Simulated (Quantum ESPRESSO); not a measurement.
Rb2NaYBr6, space group I4/mmm (No. 139):

```xyz
10
Lattice="0.0000 5.7658 5.5946 5.7658 0.0000 5.5946 5.7658 5.7658 0.0000" Properties=species:S:1:pos:R:3 pbc="T T T"
Rb     8.6487     8.6487     8.3918
Rb     2.8829     2.8829     2.7973
Na     5.7658     5.7658     5.5946
Y      0.0000     0.0000     0.0000
Br     2.7982     5.7658     5.5946
Br     8.7335     5.7658     5.5946
Br     5.7658     2.7982     5.5946
Br     5.7658     8.7335     5.5946
Br     5.7658     5.7658     2.7627
Br     5.7658     5.7658     8.4265
```
The cell was made here from a computed Materials Project entry: strained by -2 % along the cube axis and by +1 % across it, atoms relaxed (PBE without dispersion, pw.x of a modified build of Quantum ESPRESSO, symmetry kept). The parent is Rb2NaYBr6 in Fm-3m; whether this form has been observed was not checked. Stability against distortions was not tested. The run has no spin polarisation.

```tsv
site	Wyckoff letter	site symmetry
Rb	d	-4m2
Na	b	4/mmm
Y	a	4/mmm
Br1	h	m2m
Br2	e	4mm
```

Cores are frozen. Against all-electron runs on small test molecules, this scheme's |Vzz| missed by −5 % on Br. Na, Y had no test against all-electron runs.

Where does symmetry force the field gradient to vanish or to be axial, and what does a PBE PAW density (pw.x of Quantum ESPRESSO, JTH datasets) with the all-electron reconstruction of Petrilli and co-workers give?


```
site                                by symmetry  Vzz (a.u.)   η_Q
----  -----------------------------------------  ----------  ----
Rb    axial, η = 0 (an axis of order 3 or more)  under 0.02     –
Na    axial, η = 0 (an axis of order 3 or more)      -0.039  0.00
Y     axial, η = 0 (an axis of order 3 or more)      -0.116  0.00
Br1                                   η is free       0.950  0.11
Br2   axial, η = 0 (an axis of order 3 or more)       0.910  0.00
```
